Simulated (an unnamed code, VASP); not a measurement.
# ZnSiMo (ZnSiMo in the AlB2 type) in two plane-wave programs, part 2 of 2

Wanted: the spread between two codes on one cell, functional and k mesh. The cell is generated by rule, not measured, and may not be a known phase. The cell is taken from a series of runs on this material, whose earlier steps may have relaxed, scaled, displaced or heated it; both programs get it as it stands.

VASP 6.6.1 and the unnamed code.

So far: Starting point; the unnamed code: relaxation of cell and atoms, PBE, pair 1; VASP: relaxation of cell and atoms, PBE, pair 1; Differences; the unnamed code: relaxation of cell and atoms, PBE, pair 2.

## (6) VASP: relaxation of cell and atoms, PBE, pair 2

Level of this step: PBE; plane waves and PAW (Mo_sv, Si, Zn); invented cell (VASP).

The same cell, functional, mesh and smearing now go to VASP, with its own data sets.

Input file INCAR:

```
SYSTEM = ZnSiMo
PREC = Accurate
ENCUT = 500
EDIFF = 1E-07
NELM = 120
ISMEAR = 1
SIGMA = 0.2
LREAL = .FALSE.
ALGO = Normal
GGA = PE
NBANDS = 21
LASPH = .TRUE.
LORBIT = 11
LWAVE = .FALSE.
LCHARG = .FALSE.
ISIF = 3
IBRION = 2
NSW = 80
EDIFFG = -0.005
GGA_COMPAT = .FALSE.
NELMIN = 4
KPAR = 2
```

Input file POSCAR:

```
ZnSiMo
1.0
    4.2851490000      0.0000000000      0.0000000000
   -2.1425740000      3.7110480000      0.0000000000
    0.0000000000      0.0000000000      2.6449000000
Mo Si Zn
1 1 1
Direct
    0.0000000000      0.0000000000      0.0000000000
    0.3333332555      0.6666666667      0.5000000000
    0.6666665111      0.3333333333      0.5000000000
```

Input file KPOINTS:

```
Automatic mesh
0
Gamma
9 9 12
0 0 0
```

Potentials, in the order of the species: Mo_sv, Si and Zn (PBE family, release 64).

On the command line:

```
mpirun -np 2 vasp_std
```

Numbers of over 12 decimals in the logs are rounded to 6 here.

Log:

```text
[... set-up lines as in an earlier step ...]
 entering main loop
       N       E                     dE             d eps       ncg     rms          rms(c)
DAV:   1     0.220328959136E+03    0.22033E+03   -0.14762E+04  3528   0.173E+03
DAV:   2    -0.743835875134E+01   -0.22777E+03   -0.21942E+03  3638   0.405E+02
DAV:   3    -0.180340207990E+02   -0.10596E+02   -0.10212E+02  4201   0.892E+01
DAV:   4    -0.181916932929E+02   -0.15767E+00   -0.15716E+00  3868   0.991E+00
[...]
DAV:  13    -0.172462400047E+02    0.19114E-06   -0.75083E-07  3938   0.831E-03    0.300E-03
DAV:  14    -0.172462397547E+02    0.25009E-06   -0.73583E-08  2331   0.406E-03    0.490E-04
DAV:  15    -0.172462397437E+02    0.10997E-07   -0.17467E-08  1944   0.131E-03
   1 F= -.17246240E+02 E0= -.17245524E+02  d E =-.172462E+02
[...]
2 F= -.17246231E+02 E0= -.17245460E+02  d E =0.888139E-05
[...]
3 F= -.17246378E+02 E0= -.17245634E+02  d E =-.137827E-03
[...]
4 F= -.17246377E+02 E0= -.17245633E+02  d E =-.137729E-03
[...]
5 F= -.17246400E+02 E0= -.17245643E+02  d E =-.229879E-04
 trial-energy change:   -0.000023  1 .order   -0.000023   -0.000036   -0.000010
 step:   1.2262(harm=  1.2262)  dis= 0.00000  next Energy=   -17.246402 (dE=-0.248E-04)
 reached required accuracy - stopping structural energy minimisation
```

Hardware: 2 MPI ranks of Intel Xeon 6975P-C (Granite Rapids), shared host.

OUTCAR, selected parts (step 6):

```text
  Total        0.0026502      0.0026502     -0.0130535      0.0000000      0.0000000      0.0000000
  in kB        0.1006966      0.1006966     -0.4959739      0.0000000      0.0000000      0.0000000
  external PRESSURE =      -0.0981935 kB  Pullay stress =       0.0000000 kB

 POSITION                                       TOTAL-FORCE (eV/Angst)
 -----------------------------------------------------------------------------------
     -0.00000     -0.00000      0.00000        -0.000000      0.000000     -0.000000
      0.00000      2.47730      1.32234        -0.000000     -0.000000      0.000000
      2.14540      1.23865      1.32234         0.000000     -0.000000      0.000000
 -----------------------------------------------------------------------------------
    total drift:                                0.000061      0.000000     -0.000000

  FREE ENERGIE OF THE ION-ELECTRON SYSTEM (eV)
  ---------------------------------------------------
  free  energy   TOTEN  =       -17.2464004606 eV

  energy  without entropy=      -17.2441276767  energy(sigma->0) =      -17.24564287

[... 2 parts as in an earlier step ...]

[... 2 further parts left out ...]
[key lines of the parts left out:]
E-fermi :   9.5914
```

## (7) Comparison

Both answers:

| quantity | unnamed code | VASP | difference |
| --- | --- | --- | --- |
| volume (Å³) | 42.06 | 42.17 | -0.25 % |
| edge a after relaxation, in the typed setting (Å) | 4.287 | 4.291 | -0.10 % |
| edge c after relaxation, in the typed setting (Å) | 2.643 | 2.645 | -0.05 % |

## (8) VASP: zone-centre phonons, PBE

Second derivatives magnify differences that forces hide, and they need a tight electronic threshold.

Input file INCAR:

```
SYSTEM = ZnSiMo
PREC = Accurate
ENCUT = 500
EDIFF = 1E-08
NELM = 120
ISMEAR = 1
SIGMA = 0.2
LREAL = .FALSE.
ALGO = Normal
GGA = PE
NBANDS = 21
LASPH = .TRUE.
LORBIT = 11
LWAVE = .FALSE.
LCHARG = .FALSE.
ISIF = 2
IBRION = 8
GGA_COMPAT = .FALSE.
KPAR = 2
```

Input file POSCAR:

```
ZnSiMo
1.0
    4.2864797551      0.0000000000      0.0000000000
   -2.1432398775      3.7122003608      0.0000000000
    0.0000000000      0.0000000000      2.6434097442
Mo Si Zn
1 1 1
Direct
    0.0000000000      0.0000000000      0.0000000000
    0.3333333333      0.6666666667      0.5000000000
    0.6666666667      0.3333333333      0.5000000000
```

Input file KPOINTS:

```
Automatic mesh
0
Gamma
4 4 6
0 0 0
```

On the command line:

```
mpirun -np 2 vasp_std
```

Log:

```text
[... set-up lines as in an earlier step ...]
 entering main loop
       N       E                     dE             d eps       ncg     rms          rms(c)
DAV:   1     0.227187019177E+03    0.22719E+03   -0.14701E+04   672   0.172E+03
DAV:   2    -0.625045887681E+01   -0.23344E+03   -0.22440E+03   692   0.410E+02
DAV:   3    -0.180024134430E+02   -0.11752E+02   -0.11228E+02   795   0.915E+01
DAV:   4    -0.182039738688E+02   -0.20156E+00   -0.20103E+00   737   0.110E+01
[...]
DAV:  14    -0.172507701592E+02    0.15926E-06   -0.60333E-08   794   0.275E-03    0.634E-04
DAV:  15    -0.172507701349E+02    0.24315E-07   -0.53841E-09   401   0.603E-04    0.140E-04
DAV:  16    -0.172507701258E+02    0.90749E-08   -0.66058E-10   381   0.412E-04
   1 F= -.17250770E+02 E0= -.17252348E+02  d E =0.473467E-02
 Linear response reoptimize wavefunctions to high precision
DAV:   1    -0.172507701198E+02    0.59449E-08   -0.19399E-10   396   0.217E-04
DAV:   2    -0.172507701199E+02   -0.20918E-10   -0.48791E-11   371   0.584E-05
 Linear response DOF=           6
 Linear response progress:
[...]
RMM:  10    -0.212494106836E+00    0.15771E-06    0.25405E-09  3185   0.743E-05    0.473E-06
RMM:  11    -0.212494083232E+00    0.23604E-07   -0.89688E-09  3130   0.371E-05    0.179E-06
RMM:  12    -0.212494084248E+00   -0.10163E-08   -0.12376E-09  2815   0.213E-05    0.662E-07
 first order change of Fermi-energy  -0.48795E-04
 force on displaced ion       3 direction 1 :  -9.481   0.003   0.000
 Linear response progress:
  Degree of freedom:   6/  6
       N       E                     dE             d eps       ncg     rms          rms(c)
RMM:   1    -0.201847342686E+00   -0.20185E+00    0.42318E-02  1107   0.232E+00
RMM:   2    -0.201225177863E+00    0.62216E-03   -0.21168E-03  1159   0.308E-01    0.499E-02
RMM:   3    -0.201024057715E+00    0.20112E-03   -0.55806E-05  1236   0.435E-02    0.298E-02
RMM:   4    -0.200827895753E+00    0.19616E-03   -0.41222E-05  1263   0.417E-02    0.346E-03
[...]
RMM:   9    -0.200841841797E+00    0.24828E-06   -0.11006E-09  1418   0.140E-04    0.120E-05
RMM:  10    -0.200841767327E+00    0.74470E-07   -0.45748E-10  1411   0.520E-05    0.370E-06
RMM:  11    -0.200841776202E+00   -0.88747E-08   -0.18384E-08  1341   0.205E-05    0.227E-06
 first order change of Fermi-energy  -0.90345E-04
 force on displaced ion       3 direction 3 :  -0.000   0.000  -2.413
 Linear response finished
```

Parts of OUTCAR (step 8):

```text
  Total       -0.0945393     -0.0945393      0.2384749     -0.0000000      0.0000000      0.0000000
  in kB       -3.6010277     -3.6010277      9.0835717     -0.0000000      0.0000000      0.0000000
  external PRESSURE =       0.6271721 kB  Pullay stress =       0.0000000 kB

 POSITION                                       TOTAL-FORCE (eV/Angst)
 -----------------------------------------------------------------------------------
      0.00000      0.00000      0.00000         0.000000      0.000000      0.000000
     -0.00000      2.47480      1.32170         0.000000      0.000000      0.000000
      2.14324      1.23740      1.32170        -0.000000     -0.000000      0.000000
 -----------------------------------------------------------------------------------
    total drift:                                0.000002     -0.000001      0.000000

[... 2 further parts left out ...]
```

## (9) the unnamed code: zone-centre phonons, PBE

The same cell, functional, mesh and smearing now go to the unnamed code, which takes its cutoff from its data sets.

The cell is taken from a series of runs on this material, whose earlier steps may have relaxed, scaled, displaced or heated it; both programs get it as it stands.

Input file input.yaml:

```yaml
crystal:
  lattice:
    - [4.2864797551, 0.0, 0.0]
    - [-2.1432398775, 3.7122003608, 0.0]
    - [0.0, 0.0, 2.6434097442]
  atoms:
    - { symbol: Mo, position: [0.0, 0.0, 0.0] }
    - { symbol: Si, position: [0.3333333333, 0.6666666667, 0.5] }
    - { symbol: Zn, position: [0.6666666667, 0.3333333333, 0.5] }
kpoints:
  mp_grid: { grid: [4, 4, 6] }
hamiltonian:
  xc: pbe
scf:
  occupations: { method: methfessel_paxton, width: 0.2 }
output:
  eigenvalues: true
phonons:
  method: dfpt
  qmesh: [2, 2, 2]
  temperatures: { t_max: 1000, t_step: 50 }
  qpath:
    path:
      - [[0.0, 0.0, 0.0], [0.5, 0.0, 0.0], [0.33333333, 0.33333333, 0.0], [0.0, 0.0, 0.0], [0.0, 0.0, 0.5], [0.5, 0.0, 0.5], [0.33333333, 0.33333333, 0.5], [0.0, 0.0, 0.5]]
      - [[0.5, 0.0, 0.5], [0.5, 0.0, 0.0]]
      - [[0.33333333, 0.33333333, 0.5], [0.33333333, 0.33333333, 0.0]]
    npoints: 10
```

On the command line:

```
dft run input.yaml --threads 4 --pin off --max-ram 10240MiB --backend cpu --events-out ev --progress --plain --runs-dir out
```

Log:

```text
[...]
largest difference from the sums on the solved wave vectors: F 1.17e-1 eV, S 1.64e-4 and C_V 4.73e-5 eV/K
  zero-point energy: 0.097727 eV/cell   skipped modes (ω ≤ 0): 224, of them read as no rigid motion or as one in doubt: 221 (4.505e-1 modes/cell left out, lowest -32.13 cm⁻¹)   left out of the sums: 5.01e-2 of the cell's modes: C_V's classical limit lies that fraction below 3 k_B per atom; for a crystal, a wire or a layer, F and S can be off by more, and a phonons.interpolated_qmesh denser along its periods is the remedy for the sampling
[key lines of the parts left out:]
SCF converged after 9 iterations
Free energy (F): -8910.657456 eV
Fermi energy:    15.843995 eV
```

Wall time 20 s (4 threads of Arm Neoverse V2, shared host); peak memory 0.48 GiB.

## (10) Side by side

What differs besides the data sets and the points named for the pairs above, as far as they apply: VASP's run holds the zone centre alone. Total energies have different zeros and are not compared.

Both answers:

| quantity | unnamed code | VASP | difference |
| --- | --- | --- | --- |
| optical mode 1 (cm⁻¹) | 61.1 | 60.4 | +1.05 % |
| optical mode 2 (cm⁻¹) | 122.7 | 123.6 | -0.73 % |
| optical mode 3 to 4 (cm⁻¹) | 177.1 | 178.4 | -0.76 % |
| optical mode 5 to 6 (cm⁻¹) | 315.9 | 317.3 | -0.44 % |

Modes are paired by rising frequency, not by their patterns, so a pair may set unlike modes beside each other; they are those without the splitting of longitudinal modes.

## (11) Outcome

| Item | Value |
| --- | --- |
| difference in volume (relaxation of cell and atoms, PBE, pair 1) | -0.25 % |
| difference in volume (relaxation of cell and atoms, PBE, pair 2) | -0.25 % |
| r.m.s. difference of the optical zone-centre modes, each program's sorted by frequency (zone-centre phonons, PBE) | 1.2 cm⁻¹ |
| difference in optical mode 1 (zone-centre phonons, PBE) | +1.1 % |

What this shows: The difference in volume is -0.25 % (relaxation of cell and atoms, PBE, pair 2), within the 1.2 % picked in this series as the mark of a large difference, as far as the stopping tolerances let one tell. Among the rows given in per cent, the largest difference of the zone-centre phonons, PBE pair is in optical mode 1, +1.1 %. 1 further pair of this series is not shown here. How closely two codes agree says nothing of how well the functional describes the real material.

[Lines on the potential files, build, host, timing and source positions are cut from VASP's logs without a mark.]

[Logs are printed without paths, hosts, clocks, repeated set-up lines and the standing remarks that a program may print on its own settings, such as how far it seeks lower states.]

[Hosts, paths, dates, database ids (printed as entryN), source tags and the programs' standing remarks are cut or masked in the printed files.]

[VASP runs that did not converge can be left out without a line of their own.]
